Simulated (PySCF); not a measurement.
Gas-phase reaction: 2 GeO₂ + 4 H₂ = Ge(OH)₄ + GeH₄

Method: PySCF energies plus ideal-gas RRHO corrections (1 bar). † marks an energy on the PBE0/def2-TZVP geometry and frequencies. MP2 and CCSD(T) freeze the core. All species are closed-shell singlets. B3LYP is the form with VWN-RPA correlation. Ge: all electrons, no relativistic terms. GeO₂, Ge(OH)₄: computed as isolated molecules; such fragments, hydroxides, amides, oligomers or adducts are transient or little studied in the gas. MP2 isn't extrapolated to the basis-set limit; its ΔH°(298 K) is -738.4 kJ in def2-SVP and -718.3 kJ in def2-TZVPP. CCSD(T) isn't extrapolated to the basis-set limit; its ΔH°(298 K) is -780.6 kJ in def2-SVP and -776.2 kJ in def2-TZVPP. The harmonic model lacks anharmonicity and excited electronic states, which grow with temperature; levels with a mode under 35 cm⁻¹ are left out. Internal rotation in Ge(OH)₄ is treated as a harmonic vibration of one conformer, which makes the entropy rough. Warning, large T1 diagnostic: GeO₂ (CCSD(T)/def2-SVP†).

ΔH° and ΔS° at 298 K: B3LYP/def2-TZVP† -711 kJ, -441 J/K; BLYP/def2-TZVP† -573 kJ, -441 J/K; CCSD(T)/def2-SVP† -781 kJ, -441 J/K; MP2/def2-SVP† -738 kJ, -441 J/K.

With the heat capacities included, give log10 K (1 bar) at 600, 800, 1000, 1400, 2000 K from B3LYP/def2-TZVP†, BLYP/def2-TZVP†, CCSD(T)/def2-SVP†, MP2/def2-SVP†.


```
T (K)  B3LYP/def2-TZVP†  BLYP/def2-TZVP†  CCSD(T)/def2-SVP†  MP2/def2-SVP†
-----  ----------------  ---------------  -----------------  -------------
600                38.5             26.5               44.6           40.9
800                22.9             13.9               27.5           24.7
1000               13.5              6.3               17.2           15.0
1400                2.9             -2.2                5.5            4.0
2000               -4.9             -8.5               -3.0           -4.1
```
